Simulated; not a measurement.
Time series of an NVE run of LiCl (rock salt), cell Li32Cl32, begun in the crystal structure [in the run: it stayed crystalline; density 1.94 g/cm³, volume +7 % from the start crystal's]. All values below come from PBE (plane waves, PAW). Free energies are counted from the first row's. On the run's last frame a denser k-mesh moved the forces by 0.004 eV/Å rms, the static pressure by -0.14 GPa and the free energy by -4 meV/atom, which is about how far such values are converged.

```json
[
 {"t (fs)": "0.0", "F − F0 (eV)": "0.000", "E_kin (eV)": "2.396", "P (GPa)": "0.12", "gap at the supercell's Γ (eV)": "5.62"},
 {"t (fs)": "150.0", "F − F0 (eV)": "-0.051", "E_kin (eV)": "2.447", "P (GPa)": "0.09", "gap at the supercell's Γ (eV)": "5.68"},
 {"t (fs)": "300.0", "F − F0 (eV)": "-0.234", "E_kin (eV)": "2.630", "P (GPa)": "0.09", "gap at the supercell's Γ (eV)": "5.75"},
 {"t (fs)": "450.0", "F − F0 (eV)": "-0.181", "E_kin (eV)": "2.577", "P (GPa)": "0.07", "gap at the supercell's Γ (eV)": "5.63"},
 {"t (fs)": "600.0", "F − F0 (eV)": "-0.086", "E_kin (eV)": "2.482", "P (GPa)": "0.06", "gap at the supercell's Γ (eV)": "5.56"},
 {"t (fs)": "750.0", "F − F0 (eV)": "0.266", "E_kin (eV)": "2.130", "P (GPa)": "0.32", "gap at the supercell's Γ (eV)": "5.63"},
 {"t (fs)": "900.0", "F − F0 (eV)": "-0.058", "E_kin (eV)": "2.454", "P (GPa)": "-0.21", "gap at the supercell's Γ (eV)": "5.61"},
 {"t (fs)": "1050.0", "F − F0 (eV)": "-0.203", "E_kin (eV)": "2.600", "P (GPa)": "-0.09", "gap at the supercell's Γ (eV)": "5.69"},
 {"t (fs)": "1200.0", "F − F0 (eV)": "0.269", "E_kin (eV)": "2.127", "P (GPa)": "0.01", "gap at the supercell's Γ (eV)": "5.55"},
 {"t (fs)": "1350.0", "F − F0 (eV)": "0.252", "E_kin (eV)": "2.145", "P (GPa)": "0.15", "gap at the supercell's Γ (eV)": "5.57"},
 {"t (fs)": "1500.0", "F − F0 (eV)": "-0.031", "E_kin (eV)": "2.428", "P (GPa)": "-0.08", "gap at the supercell's Γ (eV)": "5.52"},
 {"t (fs)": "1650.0", "F − F0 (eV)": "-0.011", "E_kin (eV)": "2.407", "P (GPa)": "0.05", "gap at the supercell's Γ (eV)": "5.70"},
 {"t (fs)": "1800.0", "F − F0 (eV)": "-0.057", "E_kin (eV)": "2.454", "P (GPa)": "0.19", "gap at the supercell's Γ (eV)": "5.65"},
 {"t (fs)": "1950.0", "F − F0 (eV)": "0.142", "E_kin (eV)": "2.256", "P (GPa)": "0.08", "gap at the supercell's Γ (eV)": "5.55"},
 {"t (fs)": "2100.0", "F − F0 (eV)": "-0.081", "E_kin (eV)": "2.478", "P (GPa)": "0.05", "gap at the supercell's Γ (eV)": "5.64"},
 {"t (fs)": "2250.0", "F − F0 (eV)": "-0.015", "E_kin (eV)": "2.412", "P (GPa)": "-0.04", "gap at the supercell's Γ (eV)": "5.49"},
 {"t (fs)": "2400.0", "F − F0 (eV)": "-0.169", "E_kin (eV)": "2.566", "P (GPa)": "0.01", "gap at the supercell's Γ (eV)": "5.70"},
 {"t (fs)": "2550.0", "F − F0 (eV)": "-0.009", "E_kin (eV)": "2.407", "P (GPa)": "-0.17", "gap at the supercell's Γ (eV)": "5.47"},
 {"t (fs)": "2700.0", "F − F0 (eV)": "0.165", "E_kin (eV)": "2.233", "P (GPa)": "-0.17", "gap at the supercell's Γ (eV)": "5.55"},
 {"t (fs)": "2850.0", "F − F0 (eV)": "0.201", "E_kin (eV)": "2.197", "P (GPa)": "-0.06", "gap at the supercell's Γ (eV)": "5.57"},
 {"t (fs)": "3000.0", "F − F0 (eV)": "0.040", "E_kin (eV)": "2.358", "P (GPa)": "-0.10", "gap at the supercell's Γ (eV)": "5.61"},
 {"t (fs)": "3150.0", "F − F0 (eV)": "0.279", "E_kin (eV)": "2.119", "P (GPa)": "0.28", "gap at the supercell's Γ (eV)": "5.56"},
 {"t (fs)": "3300.0", "F − F0 (eV)": "-0.147", "E_kin (eV)": "2.545", "P (GPa)": "-0.11", "gap at the supercell's Γ (eV)": "5.60"},
 {"t (fs)": "3450.0", "F − F0 (eV)": "-0.338", "E_kin (eV)": "2.736", "P (GPa)": "-0.07", "gap at the supercell's Γ (eV)": "5.71"},
 {"t (fs)": "3600.0", "F − F0 (eV)": "-0.003", "E_kin (eV)": "2.401", "P (GPa)": "0.18", "gap at the supercell's Γ (eV)": "5.68"},
 {"t (fs)": "3750.0", "F − F0 (eV)": "-0.082", "E_kin (eV)": "2.480", "P (GPa)": "0.12", "gap at the supercell's Γ (eV)": "5.61"},
 {"t (fs)": "3900.0", "F − F0 (eV)": "-0.001", "E_kin (eV)": "2.400", "P (GPa)": "0.01", "gap at the supercell's Γ (eV)": "5.65"},
 {"t (fs)": "4050.0", "F − F0 (eV)": "-0.161", "E_kin (eV)": "2.560", "P (GPa)": "-0.12", "gap at the supercell's Γ (eV)": "5.62"},
 {"t (fs)": "4200.0", "F − F0 (eV)": "0.117", "E_kin (eV)": "2.281", "P (GPa)": "0.18", "gap at the supercell's Γ (eV)": "5.58"},
 {"t (fs)": "4350.0", "F − F0 (eV)": "-0.047", "E_kin (eV)": "2.446", "P (GPa)": "-0.06", "gap at the supercell's Γ (eV)": "5.58"},
 {"t (fs)": "4500.0", "F − F0 (eV)": "-0.022", "E_kin (eV)": "2.420", "P (GPa)": "-0.10", "gap at the supercell's Γ (eV)": "5.64"},
 {"t (fs)": "4650.0", "F − F0 (eV)": "0.137", "E_kin (eV)": "2.262", "P (GPa)": "0.17", "gap at the supercell's Γ (eV)": "5.64"},
 {"t (fs)": "4800.0", "F − F0 (eV)": "-0.060", "E_kin (eV)": "2.459", "P (GPa)": "-0.07", "gap at the supercell's Γ (eV)": "5.60"},
 {"t (fs)": "4950.0", "F − F0 (eV)": "-0.055", "E_kin (eV)": "2.454", "P (GPa)": "-0.20", "gap at the supercell's Γ (eV)": "5.55"},
 {"t (fs)": "5100.0", "F − F0 (eV)": "0.128", "E_kin (eV)": "2.271", "P (GPa)": "-0.01", "gap at the supercell's Γ (eV)": "5.59"},
 {"t (fs)": "5250.0", "F − F0 (eV)": "-0.390", "E_kin (eV)": "2.789", "P (GPa)": "-0.21", "gap at the supercell's Γ (eV)": "5.60"},
 {"t (fs)": "5400.0", "F − F0 (eV)": "-0.212", "E_kin (eV)": "2.611", "P (GPa)": "0.10", "gap at the supercell's Γ (eV)": "5.59"},
 {"t (fs)": "5550.0", "F − F0 (eV)": "0.095", "E_kin (eV)": "2.304", "P (GPa)": "-0.15", "gap at the supercell's Γ (eV)": "5.44"},
 {"t (fs)": "5700.0", "F − F0 (eV)": "-0.046", "E_kin (eV)": "2.445", "P (GPa)": "-0.09", "gap at the supercell's Γ (eV)": "5.59"},
 {"t (fs)": "5850.0", "F − F0 (eV)": "-0.101", "E_kin (eV)": "2.500", "P (GPa)": "0.12", "gap at the supercell's Γ (eV)": "5.66"},
 {"t (fs)": "6000.0", "F − F0 (eV)": "-0.018", "E_kin (eV)": "2.417", "P (GPa)": "-0.08", "gap at the supercell's Γ (eV)": "5.64"},
 {"t (fs)": "6150.0", "F − F0 (eV)": "-0.027", "E_kin (eV)": "2.426", "P (GPa)": "0.06", "gap at the supercell's Γ (eV)": "5.68"},
 {"t (fs)": "6300.0", "F − F0 (eV)": "0.291", "E_kin (eV)": "2.109", "P (GPa)": "0.10", "gap at the supercell's Γ (eV)": "5.47"},
 {"t (fs)": "6450.0", "F − F0 (eV)": "0.032", "E_kin (eV)": "2.368", "P (GPa)": "0.15", "gap at the supercell's Γ (eV)": "5.69"},
 {"t (fs)": "6600.0", "F − F0 (eV)": "-0.069", "E_kin (eV)": "2.468", "P (GPa)": "-0.07", "gap at the supercell's Γ (eV)": "5.64"},
 {"t (fs)": "6750.0", "F − F0 (eV)": "-0.028", "E_kin (eV)": "2.428", "P (GPa)": "-0.05", "gap at the supercell's Γ (eV)": "5.55"},
 {"t (fs)": "6900.0", "F − F0 (eV)": "0.449", "E_kin (eV)": "1.952", "P (GPa)": "0.32", "gap at the supercell's Γ (eV)": "5.63"},
 {"t (fs)": "7050.0", "F − F0 (eV)": "-0.150", "E_kin (eV)": "2.550", "P (GPa)": "-0.12", "gap at the supercell's Γ (eV)": "5.62"},
 {"t (fs)": "7200.0", "F − F0 (eV)": "-0.068", "E_kin (eV)": "2.468", "P (GPa)": "-0.21", "gap at the supercell's Γ (eV)": "5.55"},
 {"t (fs)": "7350.0", "F − F0 (eV)": "0.055", "E_kin (eV)": "2.344", "P (GPa)": "0.06", "gap at the supercell's Γ (eV)": "5.53"},
 {"t (fs)": "7500.0", "F − F0 (eV)": "0.035", "E_kin (eV)": "2.365", "P (GPa)": "-0.06", "gap at the supercell's Γ (eV)": "5.39"}
]
```

Q: Estimate the mean temperature and pressure of the run and judge its energy conservation.

A: With 3N − 3 = 189 degrees of freedom, T = 2⟨E_kin⟩/((3N − 3)k_B) = 296 K over all steps; mean pressure 0.03 ± 0.02 GPa; F + E_kin drifts by 0.01 meV/atom per ps, negligible against the kinetic energy of 38 meV/atom. The gap at the supercell's Γ point averages 5.61 eV.
